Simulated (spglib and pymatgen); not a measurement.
Space group I-42m (No. 121); a = 6.9366 Å, b = 6.9366 Å, c = 9.8168 Å, α = 90.00°, β = 90.00°, γ = 90.00°

```csv
atom,site,symmetry,x,y,z
La,2a,-42m,0.0000,0.0000,0.0000
Sn,8i,..m,0.3218,0.3218,0.2033
Sn,4c,222.,0.0000,0.5000,0.0000
Ru,8i,..m,0.1707,0.1707,0.4204
```

### Question
List the strongest reflections for Mo Kα radiation (λ = 0.71073 Å).

### Answer
Simulated powder pattern, Mo Kα, λ = 0.71073 Å (kinematic, ideal powder, no thermal factors, no anomalous dispersion; the 30 strongest lines at most, above 1 %, up to 2θ = 45°):

| 2θ (°) | d (Å) | I/Imax (%) | hkl |
|---|---|---|---|
| 7.19 | 5.665 | 11 | (101) |
| 8.31 | 4.908 | 9.8 | (002)+(110) |
| 11.76 | 3.469 | 10 | (112)+(200) |
| 13.79 | 2.960 | 17 | (103) |
| 13.80 | 2.958 | 44 | (211) |
| 14.41 | 2.833 | 48 | (202) |
| 16.66 | 2.452 | 31 | (220) |
| 18.17 | 2.251 | 100 | (213)+(301) |
| 18.64 | 2.195 | 43 | (114) |
| 18.65 | 2.194 | 34 | (310)+(222) |
| 20.43 | 2.003 | 9.5 | (204) |
| 21.70 | 1.888 | 5.8 | (321)+(303) |
| 23.64 | 1.735 | 22 | (224) |
| 24.75 | 1.658 | 20 | (323)+(411) |
| 25.11 | 1.635 | 18 | (330)+(402) |
| 26.49 | 1.551 | 13 | (420)+(332) |
| 27.48 | 1.496 | 23 | (413) |
| 27.79 | 1.480 | 9.0 | (206) |
| 27.81 | 1.479 | 8.5 | (422) |
| 29.97 | 1.375 | 6.2 | (107) |
| 31.45 | 1.311 | 23 | (424)+(512) |
| 32.31 | 1.277 | 9.4 | (521)+(503) |
| 34.48 | 1.199 | 6.7 | (307) |
| 34.76 | 1.190 | 18 | (514)+(530) |
| 35.78 | 1.157 | 7.3 | (208) |
| 35.80 | 1.156 | 10 | (600)+(532) |
| 36.55 | 1.133 | 9.3 | (327) |
| 37.81 | 1.097 | 7.6 | (444)+(620) |
| 40.43 | 1.028 | 11 | (631)+(543) |
| 42.24 | 0.986 | 6.3 | (507)+(437) |

Structure: Materials Project mp-1206665, relaxed with DFT. Analysis: spglib and pymatgen, 0.01 Å.
